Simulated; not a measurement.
In doubt: one-shot GW on d or f shells is unsure, so the values of those runs are not to be relied on.

Consider the optical edge of Cs2AgBiF6 (Fm-3m).

```xyz
10
Lattice="0.0000 4.6741 4.6741 4.6741 0.0000 4.6741 4.6741 4.6741 0.0000" Properties=species:S:1:pos:R:3 pbc="T T T"
Cs    7.0111    7.0111    7.0111
Cs    2.3370    2.3370    2.3370
Ag    4.6741    4.6741    4.6741
Bi    0.0000    0.0000    0.0000
F     2.2554    4.6741    4.6741
F     4.6741    4.6741    2.2554
F     7.0927    4.6741    4.6741
F     4.6741    2.2554    4.6741
F     4.6741    7.0927    4.6741
F     4.6741    4.6741    7.0927
```

The cell and positions are those that the Materials Project relaxed with its own functionals (PBE, PBE+U or r2SCAN), kept fixed. Spin-orbit coupling is left out unless a run names it.

A Bethe-Salpeter run (PBE orbitals; 4×4×4 mesh, bands v20 to c7, scissors 2.205 eV, screening to 150 eV, broadening 0.15 eV) has a direct gap of 5.72 eV among its transition levels and RPA ε∞ of 2.81.

**Question.** How strongly is the lowest exciton bound, is it bright, and where is the triplet?

The lowest singlet lies at 3.724 eV, 1.997 eV below the direct gap of 5.721 eV; it is dark (under 2 % of the strongest listed), and the first strong state is at 4.870 eV. The lowest triplet lies 378 meV below the lowest singlet, which need not be its partner. Averaged over the axes and within the window, the tallest peak of ε₂ lies at 6.7 eV without the electron-hole interaction and at 4.9 eV with it (not always the same feature), and its height goes from 2.8 to 3.6; the share of the area under ε₂ that lies below the direct gap goes from 6 % (broadening alone) to 34 %. One cell of this mesh carries a screened Coulomb term of about 0.62 eV (Madelung constant of a cube times e² over ε∞ and the supercell's size), and the binding is 3.2 times that, so the term does not set it; only a second mesh can show it settled.

Limits: static screening, a rigid shift from a G0W0 run not at the basis limit; d shell near the gap, gap tends to lie low; no spin-orbit coupling.

Measured cost: 26 s on 1 × NVIDIA H100 80GB HBM3 (shared by up to 6 runs) with 2 threads of AMD EPYC 7R13 (Zen 3), shared host (G0W0 and BSE, PBE, Cs2AgBiF6, 10 atoms, k-mesh 4×4×4, cutoff 420 eV, 331 empty bands, screening cutoff 150 eV, plasmon pole).

[Paths, hosts, dates, memory and timing lines, banners, echoed tables and standing remarks are left out of the program output.]

[Logs are printed without paths, hosts, clocks, repeated set-up lines and the standing remarks that a program may print on its own settings, such as how far it seeks lower states.]

[Runs of the session that timed out or met a known fault of the program may be left out.]

[Cells called generated may have been cut or substituted from an entry of the Crystallography Open Database or the Materials Project.]

[Hosts, paths, dates, database ids (printed as entryN), source tags and the programs' standing remarks are cut or masked in the printed files.]
